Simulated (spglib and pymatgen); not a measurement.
NdAsPd structure problem

A powder of NdAsPd is hexagonal.

Simulated powder pattern, Cu Kα, λ = 1.54184 Å (kinematic, ideal powder, no thermal factors, no anomalous dispersion; the 18 strongest lines at most, above 1 %, up to 2θ = 90°):

```tsv
2θ (°)	I/Imax (%)
22.71	1.7
23.55	4.8
26.19	2.6
32.95	100
41.40	51
46.38	12
47.74	1.1
52.66	1.2
53.90	24
63.90	27
70.17	22
75.51	8.4
77.36	8.2
89.99	5.6
```

Task: Index the lines and give the lattice centring and cell parameters.

Result: Centring P, a = b = 4.3615 Å, c = 7.8304 Å, α = β = 90.00°, γ = 120.00°. Lines: 22.71° (0002), 23.55° (1 0 -1 0), 26.19° (1 0 -1 1), 32.95° (1 0 -1 2), 41.40° (1 1 -2 0), 46.38° (0004), 47.74° (1 1 -2 2), 52.66° (1 0 -1 4), 53.90° (2 0 -2 2), 63.90° (1 1 -2 4), 70.17° (2 1 -3 2), 75.51° (3 0 -3 0), 77.36° (1 0 -1 6), 89.99° (2 2 -4 0). The structure behind the pattern has space group P6₃/mmc (No. 194); the lines alone need not fix it.

Coordinates from mp-8949 of the Materials Project (computed, not measured). Analysis: spglib and pymatgen, 0.01 Å.
